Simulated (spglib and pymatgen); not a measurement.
DyWO4 in P2/c

Space group P2/c (No. 13); a = 5.122 Å, b = 5.492 Å, c = 5.237 Å, α = 90.00°, β = 97.64°, γ = 90.00°

| atom | site | symmetry | x | y | z |
|---|---|---|---|---|---|
| Dy | 2f | 2 | 0.5000 | 0.2630 | 0.2500 |
| W | 2e | 2 | 0.0000 | 0.1936 | 0.7500 |
| O | 4g | 1 | 0.2326 | 0.0650 | 0.5089 |
| O | 4g | 1 | 0.2564 | 0.5861 | 0.3864 |

Q: List all atoms of the conventional cell.

A: 12 atoms, in fractional coordinates:

```csv
atom,x,y,z
Dy,0.5000,0.2630,0.2500
Dy,0.5000,0.7370,0.7500
W,0.0000,0.1936,0.7500
W,0.0000,0.8064,0.2500
O,0.2326,0.0650,0.5089
O,0.2326,0.9350,0.0089
O,0.7674,0.0650,0.9911
O,0.7674,0.9350,0.4911
O,0.2564,0.4139,0.8864
O,0.2564,0.5861,0.3864
O,0.7436,0.4139,0.6136
O,0.7436,0.5861,0.1136
```

Structure: Materials Project mp-755673, relaxed with DFT. (spglib and pymatgen; tolerance 0.01 Å.)
